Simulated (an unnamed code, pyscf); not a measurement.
:C=C(F)–F [singlet] → F–C≡C–F, a group migration on the singlet surface: C–F broken, C–F formed. Single points on ωB97X-D3(BJ)/def2-SVP structures (PySCF, gas phase). Wave-function energies: unnamed code, frozen core, RHF or UHF references. In kcal/mol, from the reactant's lowest minimum found.

| level | barrier | reaction energy |
|---|---|---|
| B3LYP-D3(BJ)/def2-TZVP | 34.53 | -32.02 |
| ωB97X-D3(BJ)/def2-TZVP | 36.69 | -30.03 |
| CCSD(T)/cc-pV(D+d)Z | 38.81 | -28.02 |
| CCSDT(Q)/cc-pV(D+d)Z | 38.35 | -27.91 |
| CCSD(T)/cc-pV(T+d)Z | 38.50 | -29.52 |
| CCSD(T)/cc-pV(Q+d)Z | 38.03 | -30.03 |

In cc-pV(D+d)Z, going from CCSD(T) to CCSDT(Q) shifts the barrier by -0.46 and the reaction energy by +0.10 kcal/mol. With HF in the quadruple-zeta basis and the correlation energy extrapolated as X⁻³ from X = 3, 4, CCSD(T) gives 37.92 and -30.26; adding the double-zeta shift gives ΔE‡ = 37.46 and ΔE = -30.15 kcal/mol, without core correlation, relativity or geometry relaxation at these levels. This is the saddle that the search found; another between the same sides may lie lower. The CCSD(T) − MP2 part came from the unnamed code, without density fitting, on the same reference.
